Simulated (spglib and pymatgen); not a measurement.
Space group R3c, hexagonal axes (No. 161); a = 5.595 Å, b = 5.595 Å, c = 13.464 Å, α = 90.00°, β = 90.00°, γ = 120.00°

```tsv
atom	site	symmetry	x	y	z
La	6a	3.	0.0000	0.0000	0.2482
Ga	6a	3.	0.0000	0.0000	0.4964
O	18b	1	0.2374	0.3352	0.0778
```

**Question.** Expand the sites to the full conventional cell.

**Answer.** 30 atoms, in fractional coordinates:

```
atom       x       y       z
----  ------  ------  ------
La    0.0000  0.0000  0.2482
La    0.0000  0.0000  0.7482
La    0.3333  0.6667  0.4149
La    0.3333  0.6667  0.9149
La    0.6667  0.3333  0.0815
La    0.6667  0.3333  0.5815
Ga    0.0000  0.0000  0.4964
Ga    0.0000  0.0000  0.9964
Ga    0.3333  0.6667  0.1631
Ga    0.3333  0.6667  0.6631
Ga    0.6667  0.3333  0.3297
Ga    0.6667  0.3333  0.8297
O     0.0978  0.3352  0.5778
O     0.0978  0.7626  0.0778
O     0.2374  0.3352  0.0778
O     0.2374  0.9022  0.5778
O     0.3315  0.0959  0.9111
O     0.3315  0.2355  0.4111
O     0.4311  0.0019  0.2445
O     0.4311  0.4293  0.7445
O     0.5707  0.0019  0.7445
O     0.5707  0.5689  0.2445
O     0.6648  0.7626  0.5778
O     0.6648  0.9022  0.0778
O     0.7645  0.0959  0.4111
O     0.7645  0.6685  0.9111
O     0.9041  0.2355  0.9111
O     0.9041  0.6685  0.4111
O     0.9981  0.4293  0.2445
O     0.9981  0.5689  0.7445
```

Structure: Materials Project mp-1078871, relaxed with DFT. Worked out with spglib and pymatgen to 0.01 Å.
